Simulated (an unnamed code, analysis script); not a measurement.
# YCo5: how near to magnetism

Aim: the energy of YCo5 as its total moment is fixed at a series of values, and its answer to a field.

Method: PBE, PAW set soft_1, in the unnamed code.

### 1. Starting point

The structure is hexagonal, space group P6/mmm (No. 191). Conventional cell: a = 4.942 Å, b = 4.942 Å, c = 3.976 Å, α = 90.00°, β = 90.00°, γ = 120.00°. Y has 18 Co at 2.85 to 3.17 Å nearest. Nearest to Co lie 9 Co at 2.45 to 2.85 Å and 3 Y at 2.85 Å. Co has 8 Co at 2.45 to 2.47 Å and 4 Y at 3.17 Å nearest. Farther neighbours are not listed.

The cell of this run holds 6 atoms, 5 of them with a starting moment; values «a cell» refer to the cell of the run in question.

### 2. Starting state

The work starts on two spin channels, which tell the size of the moments.

input.yaml reads:

```yaml
crystal:
  lattice:
    - [4.942, 0.0, 0.0]
    - [-2.471, 4.2798975455, 0.0]
    - [0.0, 0.0, 3.976]
  atoms:
    - { symbol: "Y", position: [0.0, 0.0, 0.0] }
    - { symbol: Co, position: [0.3333333333, 0.6666666667, 0.0], spin: 2.0 }
    - { symbol: Co, position: [0.6666666667, 0.3333333333, 0.0], spin: 2.0 }
    - { symbol: Co, position: [0.5, 0.0, 0.5], spin: 2.0 }
    - { symbol: Co, position: [0.5, 0.5, 0.5], spin: 2.0 }
    - { symbol: Co, position: [0.0, 0.5, 0.5], spin: 2.0 }
magnetization:
  spin_polarized: true
kpoints:
  mp_grid: { grid: [8, 8, 8] }
hamiltonian:
  xc: pbe
  pseudopotentials: { kind: paw, paw: { folder: soft_1 } }
scf:
  occupations: { method: fermi_dirac, width: 0.05 }
  max_iter: 120
  convergence: { dr2_threshold: 1.0e-08 }
  lower_state_search: "off"
output:
  write_density: true
  write_potential: true
  elf: true
  volumetric_format: npy
```

Started as:

```
$ dft run input.yaml --threads 2 --pin off --max-ram 5120MiB --backend cpu --events-out ev --progress --plain --runs-dir out
```

Numbers of over 12 decimals in the logs are rounded to 6 here.

What it wrote:

```text
Engine: dft, x86_64-unknown-linux-gnu
Pseudopotentials: kind: paw
Pseudopotential: Y, paw, valence charge 11, recommended cutoff 420 eV (normal), soft_1/Y.paw
Pseudopotential: Co, paw, valence charge 17, recommended cutoff 420 eV (normal), soft_1/Co.paw
Functional definition: PBE
  parameter kappa = 0.804
  parameter beta = 0.066725
  exchange = pbe_x(kappa = kappa, mu = beta*pi^2/3)
  correlation = pbe_c(beta = beta)
Crystal: 6 atoms, lattice volume = 84.097 Å³
Basis set: ecut = 420 eV, 1675 PW (Γ)
Bands: 64, of which v1, the nominal top of the filled ones, is band 48 counted from 1 (47 counted from 0)
Symmetry: 24 space group operations
Space group: P6/mmm (ITA 191), of the structure as read, at distance tolerance 4.4e-5 Å
Magnetic group: BNS 191.233 (UNI 1463), of the structure as read, at distance tolerance 4.4e-5 Å
k-points: 50 of 512
Non-local potential: Y, projectors of the file, l = 0: 3, l = 1: 2, l = 2: 2, l = 3: 1
Non-local potential: Co, projectors of the file, l = 0: 3, l = 1: 2, l = 2: 3, l = 3: 1
PAW form: soft (Blöchl's): semilocal exchange-correlation on the pseudo side does not see the compensation charge
PAW one-centre angular grid: Y, 590 points (default); XC on 64 Gauss nodes
PAW one-centre angular grid: Co, 590 points (default); XC on 64 Gauss nodes
Initial density: superposition of atomic densities (chi_scale 0.1, normalization cell, long waves kept (reshape's long-wave potential 0.00 eV rms))
Starting moments: Σ|m| = 10 μB on 5 of 6 sites
Initial wavefunctions: pseudopotential atomic-orbital guess
Functional: x = pbe(κ = 0.804, μ = 0.219515), c = pbe(β = 0.066725)
SCF iter   1: F=—  HF=-29479.957817 eV  |F-HF|=—  |Δ(HF+E_count)|=         —  Δρ=4.91e-2 (↑4.10e-2 ↓4.91e-2)  dr2=3.99e0  dr2_m=5.18e-1  M=7.844 μB ∫|m|=8.551 μB  β_m=0.30  ethr=3.10e-3  ⟨swp⟩=5.2  Hψ=19598  notcnv=0  defer=34
preconditioner: auto → Kerker (q_TF=auto, 2.789 Å⁻¹)  [metal: Δε(μ)=0.003 eV  Ē_g=8.802 eV  σ=0.050 eV  W_gap=0.02  n_scr=26 (ndim 8)  ℏωp=29.8 eV  f_vac=0.000  D(μ)=10.35/eV (n_scr^D=148)]
spin=Collinear: Kerker preconditioning applied to the charge; magnetization (m = ρ↑ − ρ↓) channel mixes plain (no charge-response kernel on spin).
SCF iter   2: F=—  HF=-29480.216276 eV  |F-HF|=—  |Δ(HF+E_count)|=   2.58e-1  Δρ=1.07e-1 (↑2.59e-2 ↓1.07e-1)  dr2=1.25e1  dr2_m=1.52e0  M=7.578 μB ∫|m|=8.349 μB  β_m=0.30  ethr=3.10e-3  ⟨swp⟩=2.5  Hψ=10572  notcnv=0  defer=490
SCF iter   3: F=—  HF=-29480.048249 eV  |F-HF|=—  |Δ(HF+E_count)|=   1.68e-1  Δρ=5.54e-2 (↑1.19e-2 ↓5.54e-2)  dr2=2.97e0  dr2_m=5.86e-1  M=7.367 μB ∫|m|=8.334 μB  β_m=0.30  ethr=3.10e-3  ⟨swp⟩=2.2  Hψ=7896  notcnv=0  defer=490
SCF iter   4: F=—  HF=-29480.088773 eV  |F-HF|=—  |Δ(HF+E_count)|=   4.05e-2  Δρ=1.47e-2 (↑9.15e-3 ↓1.47e-2)  dr2=5.17e-1  dr2_m=5.08e-2  M=7.397 μB ∫|m|=8.446 μB  β_m=0.30  ethr=3.09e-3  ⟨swp⟩=2.0  Hψ=8070  notcnv=0  defer=485
SCF iter   5: F=—  HF=-29480.067369 eV  |F-HF|=—  |Δ(HF+E_count)|=   2.14e-2  Δρ=2.52e-2 (↑9.00e-3 ↓2.52e-2)  dr2=7.52e-1  dr2_m=9.32e-2  M=7.327 μB ∫|m|=8.466 μB  β_m=0.30  ethr=5.38e-4  ⟨swp⟩=3.0  Hψ=10256  notcnv=0  defer=491
SCF iter   6: F=—  HF=-29480.086047 eV  |F-HF|=—  |Δ(HF+E_count)|=   1.87e-2  Δρ=6.01e-3 (↑6.01e-3 ↓4.12e-3)  dr2=1.42e-2  dr2_m=1.50e-2  M=7.290 μB ∫|m|=8.522 μB  β_m=1.00  ethr=5.38e-4  ⟨swp⟩=2.0  Hψ=8101  notcnv=0  defer=480
SCF iter   7: F=—  HF=-29480.142290 eV  |F-HF|=—  |Δ(HF+E_count)|=   5.62e-2  Δρ=8.05e-3 (↑8.50e-4 ↓8.05e-3)  dr2=5.06e-2  dr2_m=1.18e-2  M=7.256 μB ∫|m|=8.706 μB  β_m=0.30  ethr=1.48e-5  ⟨swp⟩=2.5  Hψ=12039  notcnv=0  defer=480
SCF iter   8: F=—  HF=-29480.144423 eV  |F-HF|=—  |Δ(HF+E_count)|=   2.13e-3  Δρ=5.53e-3 (↑5.33e-4 ↓5.53e-3)  dr2=2.34e-2  dr2_m=6.26e-3  M=7.252 μB ∫|m|=8.719 μB  β_m=0.30  ethr=1.48e-5  ⟨swp⟩=1.1  Hψ=5925  notcnv=0  defer=480
Mixer restart at iter 8: flushing history
spin-set hold released at iteration 8 (site moments contracting): the magnetisation degrees of freedom join the quasi-Newton model from the next iteration; the mixer history was flushed
SCF iter   9: F=—  HF=-29480.146709 eV  |F-HF|=—  |Δ(HF+E_count)|=   2.29e-3  Δρ=6.65e-3 (↑2.04e-3 ↓6.65e-3)  dr2=4.68e-2  dr2_m=6.10e-3  M=7.265 μB ∫|m|=8.738 μB  β_m=0.29  ethr=1.48e-5  ⟨swp⟩=2.1  Hψ=7266  notcnv=0  defer=480
[...]
SCF iter  13: F=—  HF=-29480.146751 eV  |F-HF|=—  |Δ(HF+E_count)|=   4.68e-4  Δρ=2.36e-4 (↑2.34e-4 ↓2.36e-4)  dr2=1.37e-4  dr2_m=8.22e-6  M=7.236 μB ∫|m|=8.777 μB  β_m=0.37  ethr=3.96e-7  ⟨swp⟩=2.0  Hψ=10525  notcnv=0  defer=480
SCF iter  14: F=—  HF=-29480.146746 eV  |F-HF|=—  |Δ(HF+E_count)|=   5.24e-6  Δρ=3.64e-4 (↑1.29e-4 ↓3.64e-4)  dr2=1.22e-4  dr2_m=2.70e-5  M=7.238 μB ∫|m|=8.781 μB  β_m=0.68  ethr=1.43e-7  ⟨swp⟩=1.0  Hψ=6040  notcnv=0  defer=477
SCF iter  15: F=—  HF=-29480.146759 eV  |F-HF|=—  |Δ(HF+E_count)|=   1.37e-5  Δρ=4.21e-4 (↑1.33e-4 ↓4.21e-4)  dr2=1.65e-4  dr2_m=2.14e-5  M=7.242 μB ∫|m|=8.787 μB  β_m=0.69  ethr=1.27e-7  ⟨swp⟩=2.1  Hψ=7321  notcnv=0  defer=477
SCF iter  16: F=—  HF=-29480.146754 eV  |F-HF|=—  |Δ(HF+E_count)|=   4.89e-6  Δρ=6.13e-5 (↑2.82e-5 ↓6.13e-5)  dr2=2.03e-6  dr2_m=1.28e-6  M=7.240 μB ∫|m|=8.786 μB  β_m=0.84  ethr=1.27e-7  ⟨swp⟩=2.1  Hψ=7699  notcnv=0  defer=477
SCF iter  17: F=—  HF=-29480.146756 eV  |F-HF|=—  |Δ(HF+E_count)|=   1.97e-6  Δρ=8.57e-5 (↑1.59e-5 ↓8.57e-5)  dr2=6.65e-6  dr2_m=1.25e-6  M=7.241 μB ∫|m|=8.787 μB  β_m=0.84  ethr=2.12e-9  ⟨swp⟩=2.0  Hψ=8419  notcnv=0  defer=477
SCF iter  18: F=—  HF=-29480.146756 eV  |F-HF|=—  |Δ(HF+E_count)|=   1.63e-8  Δρ=5.77e-5 (↑8.93e-6 ↓5.77e-5)  dr2=3.30e-6  dr2_m=5.14e-7  M=7.241 μB ∫|m|=8.787 μB  β_m=0.92  ethr=2.12e-9  ⟨swp⟩=1.0  Hψ=5923  notcnv=0  defer=477
SCF iter  19: F=—  HF=-29480.146756 eV  |F-HF|=—  |Δ(HF+E_count)|=   7.65e-8  Δρ=1.43e-5 (↑4.93e-6 ↓1.43e-5)  dr2=2.14e-7  dr2_m=2.06e-8  M=7.241 μB ∫|m|=8.786 μB  β_m=0.85  ethr=2.12e-9  ⟨swp⟩=1.0  Hψ=5937  notcnv=0  defer=477
SCF iter  20: F=—  HF=-29480.146756 eV  |F-HF|=—  |Δ(HF+E_count)|=   1.19e-8  Δρ=1.18e-5 (↑2.26e-6 ↓1.18e-5)  dr2=1.51e-7  dr2_m=1.84e-8  M=7.241 μB ∫|m|=8.786 μB  β_m=0.93  ethr=2.23e-10  ⟨swp⟩=1.2  Hψ=6070  notcnv=0  defer=477
SCF iter  21: F=—  HF=-29480.146756 eV  |F-HF|=—  |Δ(HF+E_count)|=   2.45e-9  Δρ=5.68e-6 (↑1.43e-6 ↓5.68e-6)  dr2=3.71e-8  dr2_m=4.08e-9  M=7.241 μB ∫|m|=8.786 μB  β_m=0.75  ethr=1.57e-10  ⟨swp⟩=1.0  Hψ=5923  notcnv=0  defer=477
SCF iter  22: F=-29480.146756 eV  HF=-29480.146756 eV  |F-HF|=4.69e-9  |Δ(HF+E_count)|=   1.63e-9  Δρ=2.20e-6 (↑4.42e-7 ↓2.20e-6)  dr2=5.48e-9  dr2_m=6.33e-10  M=7.241 μB ∫|m|=8.786 μB  ethr=1.04e-11  ⟨swp⟩=6.8  Hψ=17585  notcnv=0
SCF 1 converged in 22 iterations: F = -29480.146756 eV  dr2 = 5.48e-9
  greatest PAW one-centre occupation: 1.001 electrons in one spin orbital (limit 2), on the Co atom at site 2 (counted from 0), in its partial waves of l = 1
SCF converged after 22 iterations
Magnetization: 7.2410 μB (51.6205 up, 44.3795 down)
Absolute magnetization: 8.7913 μB (∫|ρ↑−ρ↓|, with the PAW one-centre terms)
Spin contamination: 0.3012 ħ² per cell (⟨S²⟩ above its minimum at these occupations)
Per-site moments (μB) at R_I (Å): [(-0.182592, 1.176972), (1.577651, 1.009355), (1.577651, 1.009355), (1.610422, 1.009355), (1.610422, 1.009355), (1.610422, 1.009355)]
Free energy (F): -29480.146756 eV
Harris-Foulkes:  -29480.146756 eV  (|F-HF|=4.69e-9)
Internal energy: -29480.061356 eV  (E = F + TS)
E sigma→0 (E₀):  -29480.104056 eV
Entropy (-TS):   -0.085400 eV (-14.233 meV/atom)
Fermi energy:    15.672950 eV
--- Per-component energies (eV) ---
  E_band       = -1524.735650
  E_kinetic    = 1773.957365
  E_local      = -16911.458422  (includes V_loc(G=0)·N_el)
  E_nonlocal   = 2196.815752
  E_hartree    = 7510.261960
  E_xc         = -639.598400
  E_vxc        = -798.670177  (∫ρ·V_xc dr)
  E_paw        = -10671.421158  (= ΣΔE_a)
  E_vpaw       = -2805.901420  (= ΣTr[D̂ρ^β])
  E_aug_tail   = 0.000002  (compensation charges beyond the density's cutoff)
  E_ewald      = -12738.618455
  E_smearing   = -0.085400  (= −TS)
  E_closure    = -0.000000  (closes the sum)
  Σ components = -29480.146756   (vs F -29480.146756, Δ=0.00e0)
--- Band table (eV; the first three rows and the last of 100) ---
  k-point 0 ↑: bands = [... 44 lower, 14.0478, 14.3218, 14.3218, 15.1671, 15.1671, 15.1712, 16.5975, 16.8370, ... 12 higher]
  k-point 1 ↑: bands = [... 44 lower, 14.0528, 14.3522, 14.3522, 14.9891, 14.9891, 15.1712, 16.0943, 16.5931, ... 12 higher]
  k-point 2 ↑: bands = [... 44 lower, 14.0973, 14.4946, 14.4946, 14.5562, 14.5562, 14.6921, 15.1713, 16.4713, ... 12 higher]
  k-point 49 ↓: bands = [... 44 lower, 15.6777, 15.7389, 15.8996, 15.9392, 16.2020, 16.3199, 16.5485, 16.8929, ... 12 higher]
```

Elapsed: 1.8 min, on 2 threads of Intel Xeon at 2.50GHz (Skylake/Cascade Lake), shared host; peak memory 0.64 GiB.

Spin moment in the atom's sphere by atom:

```
atom  spin moment in the atom's sphere (μB)
  Y1                                  -0.18
 Co2                                   1.58
 Co3                                   1.58
 Co4                                   1.61
 Co5                                   1.61
 Co6                                   1.61
```

Tables count atoms from 1; parts of the log count from 0.

The run ends ferromagnetic on the main sites, with smaller opposed moments on others, with a net moment of 7.24 μB a cell. Only this order was typed.

Spin density in the ab plane at fractional z = 0.000, with atoms of Y and Co within 0.2 Å of it.

Ten even steps from '0' (0.0 e/Å³) to '9' (4.3 e/Å³), each cell a mean:
```
00000000000000
00000000000000
00000100000000
00003620000000
00029810000000
00024100000000
00000000000000
00000000012000
00000000186100
00000000493000
00000000220000
00000000000000
00000000000000
00000000000000
```
Columns run along a (4.9 Å), rows up along b (4.9 Å). Atoms in or near the plane, at fractional coordinates: Y at (0.00, 0.00), Co at (0.33, 0.67), Co at (0.67, 0.33).

Valence density in the ab plane at fractional z = 0.000, with atoms of Y and Co within 0.2 Å of it. It is the smooth field of the valence electrons, not physical close to the nuclei.

Values in e/Å³, 14 rows by 14 columns, each cell a mean:
```
 3  2  1  0  0  0  0  0  0  0  0  1  3  3
 2  1  0  0  0  1  1  0  0  0  0  1  2  3
 1  0  0  0  2  5  4  1  0  0  0  1  1  1
 0  0  0  2 14 24  9  1  0  0  0  0  0  0
 0  0  1  9 39 32  6  1  0  0  0  0  0  0
 0  0  2  9 19  8  1  0  0  0  0  0  0  0
 0  0  1  3  3  1  0  0  0  1  1  1  0  0
 0  0  0  1  0  0  0  0  1  6  9  4  1  0
 0  0  0  0  0  0  0  1  8 32 24  5  1  0
 0  0  0  0  0  0  0  3 19 39 14  2  0  0
 0  1  1  0  0  0  1  3  9  9  2  0  0  0
 2  2  1  1  0  0  0  1  2  1  0  0  0  1
 3  3  2  1  0  0  0  0  0  0  0  0  1  2
 3  3  2  0  0  0  0  0  0  0  0  1  2  3
```
Columns run along a (4.9 Å), rows up along b (4.9 Å). Atoms in or near the plane, at fractional coordinates: Y at (0.00, 0.00), Co at (0.33, 0.67), Co at (0.67, 0.33).

ELF in the ab plane at fractional z = 0.000, with atoms of Y and Co within 0.2 Å of it. It is the smooth field of the valence electrons, not physical close to the nuclei.

Ten even steps from '_' (0.13) to '@' (0.84), each cell a mean:
```
##@@++__..::....::..__##@@##
@@++____..______..__..##@@@@
--____....--::..______==####
__....::++**==......____..__
::....==%%##--....::..____..
::__..==++--....::....__..::
::__..::::....::........__..
::..__......::....--==::__..
::........::....--##**--__::
__________....::++%%++......
::====..__....::====::..____
@@@@%%==__..__........____++
%%@@@@==__....____....__++@@
==%%@@::__::::::::::__--@@##
```
Columns run along a (4.9 Å), rows up along b (4.9 Å). Atoms in or near the plane, at fractional coordinates: Y at (0.00, 0.00), Co at (0.33, 0.67), Co at (0.67, 0.33).

### 3. Denser mesh

Levels at the Fermi energy are partly filled, so moments and energy differences can hang on the k-mesh, and the state is solved again on a denser one.

input.yaml, the sections that differ from step 2:

```yaml
crystal:
  lattice:
    - [4.942, 0.0, 0.0]
    - [-2.471, 4.2798975455, 0.0]
    - [0.0, 0.0, 3.976]
  atoms:
    - { symbol: "Y", position: [0.0, 0.0, 0.0] }
    - { symbol: Co, position: [0.3333333333, 0.6666666667, 0.0], spin: 1.58 }
    - { symbol: Co, position: [0.6666666667, 0.3333333333, 0.0], spin: 1.58 }
    - { symbol: Co, position: [0.5, 0.0, 0.5], spin: 1.61 }
    - { symbol: Co, position: [0.5, 0.5, 0.5], spin: 1.61 }
    - { symbol: Co, position: [0.0, 0.5, 0.5], spin: 1.61 }
kpoints:
  mp_grid: { grid: [9, 9, 10] }
basis:
  ecutwfc: 420.0
checkpoint:
  read: start
  write: ck
  compress: false
  write_wavefunctions: false
  write_every: 100000
# magnetization, hamiltonian, scf: as in step 2
# output: removed
```

What it wrote:

```text
[...]
Per-site moments (μB) at R_I (Å): [(-0.186312, 1.176972), (1.567275, 1.009355), (1.567275, 1.009355), (1.596969, 1.009355), (1.596969, 1.009355), (1.596969, 1.009355)]
Free energy (F): -29480.150454 eV
[...]
Internal energy: -29480.068102 eV  (E = F + TS)
E sigma→0 (E₀):  -29480.109278 eV
Entropy (-TS):   -0.082352 eV (-13.725 meV/atom)
Fermi energy:    15.676502 eV
[...]
[key lines of the parts left out:]
SCF converged after 13 iterations
Magnetization: 7.1624 μB (51.5812 up, 44.4188 down)
```

Wall time 1.8 min (2 threads); peak memory 0.76 GiB; 91 s of CPU time.

Spin moment in the atom's sphere by atom:

```
atom  spin moment in the atom's sphere (μB)
  Y1                                  -0.19
 Co2                                   1.57
 Co3                                   1.57
 Co4                                   1.60
 Co5                                   1.60
 Co6                                   1.60
```

The run ends ferromagnetic on the main sites, with smaller opposed moments on others, with a net moment of 7.16 μB a cell, against 7.24 μB on the first mesh.

### 4. Without spin

The state without spin is the zero of E(M).

input.yaml, the sections that differ from step 3:

```yaml
crystal:
  lattice:
    - [4.942, 0.0, 0.0]
    - [-2.471, 4.2798975455, 0.0]
    - [0.0, 0.0, 3.976]
  atoms:
    - { symbol: "Y", position: [0.0, 0.0, 0.0] }
    - { symbol: Co, position: [0.3333333333, 0.6666666667, 0.0] }
    - { symbol: Co, position: [0.6666666667, 0.3333333333, 0.0] }
    - { symbol: Co, position: [0.5, 0.0, 0.5] }
    - { symbol: Co, position: [0.5, 0.5, 0.5] }
    - { symbol: Co, position: [0.0, 0.5, 0.5] }
scf:
  occupations: { method: fermi_dirac, width: 0.05 }
  max_iter: 120
  convergence: { dr2_threshold: 1.0e-08 }
# kpoints, hamiltonian, basis: as in step 3
# magnetization: removed
# checkpoint: removed
```

Started as:

```
$ dft run input.yaml --threads 1 --pin off --max-ram 2560MiB --backend cpu --events-out ev --progress --plain --runs-dir out
```

What it wrote:

```text
[...]
Crystal: 6 atoms, lattice volume = 84.097 Å³
Basis set: ecut = 420 eV, 1675 PW (Γ)
Bands: 58, of which v1, the nominal top of the filled ones, is band 48 counted from 1 (47 counted from 0)
Symmetry: 24 space group operations
[...]
k-points: 72 of 810
[...]
SCF iter   1: F=—  HF=-29479.696249 eV  |F-HF|=—  |Δ(HF+E_count)|=         —  Δρ=9.57e-2  dr2=6.99e0  ethr=3.10e-3  ⟨swp⟩=4.8  Hψ=12128  notcnv=0
[...]
SCF iter  14: F=-29479.332115 eV  HF=-29479.332115 eV  |F-HF|=2.90e-9  |Δ(HF+E_count)|=   2.80e-9  Δρ=2.30e-6  dr2=3.06e-9  ethr=1.04e-11  ⟨swp⟩=2.8  Hψ=9238  notcnv=0
SCF 1 converged in 14 iterations: F = -29479.332115 eV  dr2 = 3.06e-9
[...]
SCF converged after 14 iterations
Free energy (F): -29479.332115 eV
[...]
Internal energy: -29479.201158 eV  (E = F + TS)
E sigma→0 (E₀):  -29479.266636 eV
Entropy (-TS):   -0.130957 eV (-21.826 meV/atom)
Fermi energy:    15.298486 eV
[...]
```

The job ended after 57 s (1 thread; peak memory 0.53 GiB).

The free collinear run lies 818 meV below it.

### 5. Without spin, levels printed

Changes to input.yaml since step 4:

```diff
@@ -23 +23,3 @@
   ecutwfc: 420.0
+output:
+  eigenvalues: true
```

What it wrote:

```text
[...]
Crystal: 6 atoms, lattice volume = 84.097 Å³
Basis set: ecut = 420 eV, 1675 PW (Γ)
Bands: 58, of which v1, the nominal top of the filled ones, is band 48 counted from 1 (47 counted from 0)
Symmetry: 24 space group operations
[...]
k-points: 72 of 810
[...]
--- Band table (eV; the first three rows and the last of 72) ---
  k-point 0: bands = [... 44 lower, 14.9899, 15.2163, 15.2163, 16.0080, 16.0080, 16.0704, 17.0238, 17.0262, ... 6 higher]
  k-point 1: bands = [... 44 lower, 14.9849, 15.2239, 15.2239, 15.8695, 15.8695, 16.0705, 16.4463, 17.0053, ... 6 higher]
  k-point 2: bands = [... 44 lower, 14.9718, 15.2592, 15.2592, 15.4565, 15.5114, 15.5114, 16.0706, 16.9432, ... 6 higher]
  k-point 71: bands = [... 44 lower, 14.8943, 15.1030, 15.1531, 15.1531, 15.2341, 15.6401, 15.6401, 16.3534, ... 6 higher]
[key lines of the parts left out:]
SCF converged after 14 iterations
Free energy (F): -29479.332115 eV
Fermi energy:    15.298486 eV
```

Elapsed: 51 s, on 1 thread; peak memory 0.53 GiB.

### 6. Total moment fixed at 1.035 μB

Two Fermi levels, one a spin, hold the total moment exactly, which reaches states that a free run would leave.

input.yaml reads:

```yaml
crystal:
  lattice:
    - [4.942, 0.0, 0.0]
    - [-2.471, 4.2798975455, 0.0]
    - [0.0, 0.0, 3.976]
  atoms:
    - { symbol: "Y", position: [0.0, 0.0, 0.0] }
    - { symbol: Co, position: [0.3333333333, 0.6666666667, 0.0], spin: 0.207 }
    - { symbol: Co, position: [0.6666666667, 0.3333333333, 0.0], spin: 0.207 }
    - { symbol: Co, position: [0.5, 0.0, 0.5], spin: 0.207 }
    - { symbol: Co, position: [0.5, 0.5, 0.5], spin: 0.207 }
    - { symbol: Co, position: [0.0, 0.5, 0.5], spin: 0.207 }
magnetization:
  spin_polarized: true
  initial_magnetization: 1.035
  spin_locking: { lock_magnetization: hard }
kpoints:
  mp_grid: { grid: [9, 9, 10] }
hamiltonian:
  xc: pbe
  pseudopotentials: { kind: paw, paw: { folder: soft_1 } }
scf:
  occupations: { method: fermi_dirac, width: 0.05 }
  max_iter: 120
  convergence: { dr2_threshold: 1.0e-08 }
  lower_state_search: "off"
basis:
  ecutwfc: 420.0
```

What it wrote:

```text
[...]
Crystal: 6 atoms, lattice volume = 84.097 Å³
Basis set: ecut = 420 eV, 1675 PW (Γ)
Bands: 59, of which v1, the nominal top of the filled ones, is band 48 counted from 1 (47 counted from 0)
Symmetry: 24 space group operations
[...]
k-points: 72 of 810
[...]
Starting moments: Σ|m| = 1.035 μB on 5 of 6 sites
[...]
SCF iter   1: F=—  HF=-29479.846511 eV  |F-HF|=—  |Δ(HF+E_count)|=         —  Δρ=5.60e-2 (↑4.55e-2 ↓5.60e-2)  dr2=7.45e0  dr2_m=3.11e-2  M=1.035 μB ∫|m|=1.123 μB  β_m=0.30  ethr=3.10e-3  ⟨swp⟩=4.8  Hψ=24559  notcnv=0  defer=1
[...]
SCF iter  24: F=-29479.396242 eV  HF=-29479.396242 eV  |F-HF|=8.26e-10  |Δ(HF+E_count)|=  2.04e-10  Δρ=7.41e-7 (↑4.60e-7 ↓7.41e-7)  dr2=9.21e-10  dr2_m=4.81e-11  M=1.035 μB ∫|m|=2.354 μB  ethr=1.04e-11  ⟨swp⟩=2.1  Hψ=16103  notcnv=0
SCF 1 converged in 24 iterations: F = -29479.396242 eV  dr2 = 9.21e-10
[...]
SCF converged after 24 iterations
Stability checked in part: among states of this total moment the steps that led to this state did not find it unstable. No probe was made; neither looks for a lower state of another moment (fixed_total_moment; see scf.lower_state_search)
Magnetization: 1.0350 μB (48.5175 up, 47.4825 down)
Absolute magnetization: 2.3823 μB (∫|ρ↑−ρ↓|, with the PAW one-centre terms)
[...]
Per-site moments (μB) at R_I (Å): [(-0.016810, 1.176972), (0.822662, 1.009355), (0.822662, 1.009355), (-0.178951, 1.009355), (-0.178951, 1.009355), (-0.178951, 1.009355)]
Free energy (F): -29479.396242 eV
[...]
Internal energy: -29479.270040 eV  (E = F + TS)
E sigma→0 (E₀):  -29479.333141 eV
Entropy (-TS):   -0.126202 eV (-21.034 meV/atom)
Fermi energy:    15.354812 (↑ 15.290985, ↓ 15.418638) eV
[...]
```

It took 3.1 min on 1 thread; peak memory 0.69 GiB.

The energy is -64.1 meV from the state without spin, and the largest site carries 0.823 μB, while atom no. 4 (Co) stands against the total with -0.18 μB.

(Part 1 of 2 ends here.)

[Logs and program files are shortened in this print: banners, set-up blocks, solver, clock and traceback lines can be left out without a mark of their own.]

[Logs are printed without paths, hosts, clocks, repeated set-up lines and the standing remarks that a program may print on its own settings, such as how far it seeks lower states.]

[Hosts, paths, dates, database ids (printed as entryN), source tags and the programs' standing remarks are cut or masked in the printed files.]
